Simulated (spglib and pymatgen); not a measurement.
Sm₂InGe₂ in P4/mbm

Space group P4/mbm (No. 127); a = 7.497 Å, b = 7.497 Å, c = 4.262 Å, α = 90.00°, β = 90.00°, γ = 90.00°

```json
[
 {"atom": "Sm", "site": "4h", "symmetry": "m.2m", "x": "0.3201", "y": "0.1799", "z": "0.5000"},
 {"atom": "In", "site": "2a", "symmetry": "4/m..", "x": "0.0000", "y": "0.0000", "z": "0.0000"},
 {"atom": "Ge", "site": "4g", "symmetry": "m.2m", "x": "0.1177", "y": "0.3823", "z": "0.0000"}
]
```

The cell is strained by -3 % along [110]; perpendicular directions and fractional coordinates are kept.

### Question
Give the symmetry of the changed crystal and its independent sites.

### Answer
Orthorhombic, point group mmm (order 8, from 16), Pearson symbol oS20. Sites in one of the equivalent settings:

Space group Cmmm (No. 65); a = 10.285 Å, b = 10.603 Å, c = 4.262 Å, α = β = γ = 90.00°

```tsv
atom	site	symmetry	x	y	z
Sm	4h	2mm	0.1799	0.5000	0.5000
Sm	4j	m2m	0.5000	0.3201	0.5000
In	4e	..2/m	0.2500	0.2500	0.0000
Ge	4g	2mm	0.1177	0.0000	0.0000
Ge	4i	m2m	0.0000	0.3823	0.0000
```

Structure: Materials Project mp-21222, relaxed with DFT. Worked out with spglib and pymatgen to 0.01 Å.
